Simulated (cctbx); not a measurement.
**A disordered crystal of nominal Zn3InBiPd**

Cell a = 4.3050 Å, b = 16.0240 Å, c = 6.9030 Å, α = 90.00°, β = 90.00°, γ = 90.00°; space group Cmcm (no. 63); nominal formula Zn3InBiPd.

Simulated single-crystal data (cctbx): synchrotron X-rays, λ = 0.7749 Å, to d = 0.7 Å, 80 % of the full sphere, strongest reflection 5000 counts, noise from counting, a 2 % proportional error and a noise floor of 8 counts (s.d.); no absorption.

With every site full:

```text
Rint 0.048, 436 unique reflections to 0.70 A
cycle     R1     wR2    GooF  max shift (A)
   1  0.1672  0.3084   8.702   0.00176
   2  0.0388  0.0824   2.326   0.00001
final R1 0.0389 wR2 0.0824 GooF 2.326  parameters 22  data/parameter 19.8
atom        x        y        z      Ueq    occ   su(xyz)  su(Uiso or U11)
Bi1    0.50000  0.88399  0.25000   0.0058  1.000  0.00006  0.0004
In1    0.00000  0.00000  0.00000   0.0160  1.000  0.00000  0.0009
Pd1    0.50000  0.77378  0.75000   0.0070  1.000  0.00012  0.0008
Zn2    0.50000  0.93077  0.75000  -0.0040  1.000  0.00013  0.0009  NPD
Zn3    0.00000  0.81865  0.53467   0.0086  1.000  0.00030  0.0009
difference map: max 6.81 min -5.13 rms 0.88
Q1    0.0000  0.4551  0.7500    4    6.95  0.39 A from Zn2
Q2    0.0000  0.4071  0.7500    4    6.29  0.38 A from Zn2
Q3    0.0000  0.2847  0.7500    4    2.24  0.18 A from Pd1
Q4    0.0000  0.4972  0.1468    8    2.03  1.36 A from Zn2
Q5    0.0000  0.3916  0.2500    4    1.99  0.12 A from Bi1
Q6    0.0000  0.3478  0.7500    4    1.86  1.19 A from Pd1
```

With the occupancies of the suspect sites free, each still typed as its main element:

```text
Rint 0.048, 436 unique reflections to 0.70 A
cycle     R1     wR2    GooF  max shift (A)
   1  0.1101  0.2046   5.788   0.00042
  20  0.0197  0.0358   1.012   0.00000
final R1 0.0197 wR2 0.0357 GooF 1.010  parameters 24  data/parameter 18.2
atom        x        y        z      Ueq    occ   su(xyz)  su(Uiso or U11)
Bi1    0.50000  0.88399  0.25000   0.0062  1.000  0.00003  0.0002
In1    0.00000  0.00000  0.00000   0.0098  0.861  0.00000  0.0004
Pd1    0.50000  0.77378  0.75000   0.0073  1.000  0.00005  0.0003
Zn2    0.50000  0.93068  0.75000   0.0038  1.202  0.00006  0.0004
Zn3    0.00000  0.81864  0.53488   0.0091  1.000  0.00013  0.0004
su of occupancy In1: 0.005
su of occupancy Zn2: 0.007
difference map: max 2.35 min -2.28 rms 0.54
Q1    0.1364  0.3999  0.7500    8    2.40  0.77 A from Zn2
Q2    0.0000  0.3990  0.6515    8    2.19  0.85 A from Zn2
Q3    0.0000  0.1928  0.7500    4    2.04  1.30 A from Pd1
Q4    0.0000  0.0344  0.1733    8    1.97  1.32 A from In1
Q5    0.0000  0.3713  0.7500    4    1.91  0.95 A from Zn2
Q6    0.2193  0.3357  0.7500    8    1.83  1.37 A from Pd1
```

**Question.** What is the disorder?

X-rays count electrons. In1 refines to 0.861(0.005), or 42.2 electrons; the site truly holds 0.6 In and 0.4 Zn, 41.4 electrons, which is 0.845 of In; Zn2 refines to 1.202(0.007), or 36.1 electrons; the site truly holds 0.6 Zn and 0.4 In, 37.6 electrons, which is 1.253 of Zn. A value under 1 can't tell vacancies from a lighter guest, and one over 1 needs a heavier guest; chemistry or a second radiation must settle which. Occupancy correlates with U and the scale, and the two elements' form factors differ in shape, so the match is approximate.

Freeing them takes R1 from 0.0389 to 0.0197 and GooF from 2.33 to 1.01.

This is a model crystal, built by substitution and not relaxed, with assumed displacement parameters.

What the underlying runs cost (cctbx, Zn3InBiPd), all on 1 thread of Arm Neoverse N1, shared host:

| run | wall time |
| --- | --- |
| refinement (altered settings) | 0.52 s |
| refinement | 1.3 s |

[Middle refinement cycles are left out of these outputs.]

[Logs are printed without paths, hosts, clocks, repeated set-up lines and the standing remarks that a program may print on its own settings, such as how far it seeks lower states.]
